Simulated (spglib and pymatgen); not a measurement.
Space group Pnma (No. 62); a = 8.273 Å, b = 5.040 Å, c = 10.592 Å, α = β = γ = 90.00°

| atom | site | symmetry | x | y | z |
|---|---|---|---|---|---|
| Ce | 4c | .m. | 0.2446 | 0.2500 | 0.5587 |
| Cu | 8d | 1 | 0.4315 | 0.0004 | 0.3131 |
| Cu | 4c | .m. | 0.1810 | 0.2500 | 0.2424 |
| Cu | 4c | .m. | 0.4365 | 0.2500 | 0.1076 |
| Cu | 4c | .m. | 0.0815 | 0.2500 | 0.0162 |
| Sn | 4c | .m. | 0.1401 | 0.7500 | 0.3607 |

Describe the stacking of atomic layers parallel to (010) and the surface mesh of an ideal cut.

Surface mesh 8.273 Å × 10.592 Å, angle 90.0°, area 87.63 Å². The stacking repeats (up to a lateral shift) every 5.040 Å. Layers (atoms within 0.1 Å grouped), per mesh:

```json
[
 {"layer": "1", "height (Å)": "0.00", "atoms": "Ce2 Cu6 Sn2", "gap to next (Å)": "1.26"},
 {"layer": "2", "height (Å)": "1.26", "atoms": "Cu4", "gap to next (Å)": "1.26"},
 {"layer": "3", "height (Å)": "2.52", "atoms": "Ce2 Cu6 Sn2", "gap to next (Å)": "1.26"},
 {"layer": "4", "height (Å)": "3.78", "atoms": "Cu4", "gap to next (Å)": "1.26"}
]
```

Structure: Materials Project mp-637204, relaxed with DFT. By spglib and pymatgen, symprec 0.01 Å.
